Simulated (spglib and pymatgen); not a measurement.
```cif
data_K2Se16V10
_chemical_formula_sum 'K2 V10 Se16'
_space_group_name_H-M_alt 'C2/m'
_space_group_IT_number 12
_space_group_name_Hall '-C 2y'
_cell_length_a 18.59689
_cell_length_b 3.69970
_cell_length_c 8.96324
_cell_angle_alpha 90.000
_cell_angle_beta 104.493
_cell_angle_gamma 90.000
loop_
_atom_site_label
_atom_site_type_symbol
_atom_site_symmetry_multiplicity
_atom_site_Wyckoff_symbol
_atom_site_fract_x
_atom_site_fract_y
_atom_site_fract_z
_atom_site_occupancy
K1 K 2 b 0.00000 0.50000 0.00000 1
V1 V 2 c 0.50000 0.50000 0.50000 1
V2 V 4 i 0.34927 0.00000 0.51983 1
V3 V 4 i 0.28724 0.00000 0.14956 1
Se1 Se 4 i 0.42629 0.00000 0.33279 1
Se2 Se 4 i 0.08487 0.00000 0.31528 1
Se3 Se 4 i 0.33846 0.50000 0.01159 1
Se4 Se 4 i 0.23901 0.00000 0.65750 1
```

Q: How many optical modes are there at Γ, of which symmetry, and which show in IR and Raman spectra?

A: Point group 2/m, 14 atoms in the primitive cell, 42 modes. Γ = 12Ag + 6Bg + 8Au + 16Bu. Acoustic: Au + 2Bu. IR active: 7Au + 14Bu. Raman active: 12Ag + 6Bg. Silent: none. (Labels as in phonopy's character tables, standard setting.)

Q: State what symmetry allows for the dielectric, piezoelectric and elastic tensors.

A: 
| Property | Result |
|---|---|
| Point group | 2/m |
| Centre of inversion | yes |
| Chiral (Sohncke) group | no |
| Spontaneous polarisation | forbidden |
| Dielectric tensor | 4 independent; non-zero ε11, ε22, ε33, ε13 |
| Piezoelectric tensor | all zero |
| Elastic tensor | 13 independent; non-zero C11, C12, C13, C15, C22, C23, C25, C33, C35, C44, C46, C55, C66 |

(Cartesian frame: b along y, a along x; Voigt indices.)

The structure is the DFT-relaxed one (GGA, GGA+U or r2SCAN) of Materials Project entry mp-973666. By spglib and pymatgen, symprec 0.01 Å.
